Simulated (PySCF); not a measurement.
Gas-phase reaction: 2 SbI3 + 6 H = 2 SbH3 + 3 I2

Computed with PySCF (xtb for GFN2) and rigid-rotor harmonic-oscillator thermochemistry at 1 bar. † marks an energy on the PBE0/def2-TZVP geometry and frequencies; other levels use their own. CCSD(T) freezes the core. Open shells (unrestricted): H (multiplicity 2); the rest are closed-shell singlets. GFN2 has no spin-polarisation term. I, Sb: scalar-relativistic def2 core potential, no spin-orbit coupling. CCSD(T) isn't extrapolated to the basis-set limit.

```json
[
 {"level": "CCSD(T)/def2-TZVPP†", "ΔH°(298 K), kJ": "___"},
 {"level": "GFN2-xTB", "ΔH°(298 K), kJ": "___"},
 {"level": "PBE/def2-SVP", "ΔH°(298 K), kJ": "-719"},
 {"level": "PBE/def2-TZVP†", "ΔH°(298 K), kJ": "-736"},
 {"level": "PBE0/def2-SVP†", "ΔH°(298 K), kJ": "-725"},
 {"level": "LDA/def2-TZVP†", "ΔH°(298 K), kJ": "___"},
 {"level": "ωB97X-V/def2-TZVP†", "ΔH°(298 K), kJ": "-802"}
]
```

What belongs in the gaps?


- CCSD(T)/def2-TZVPP†, ΔH°(298 K), kJ: -812
- GFN2-xTB, ΔH°(298 K), kJ: -863
- LDA/def2-TZVP†, ΔH°(298 K), kJ: -849
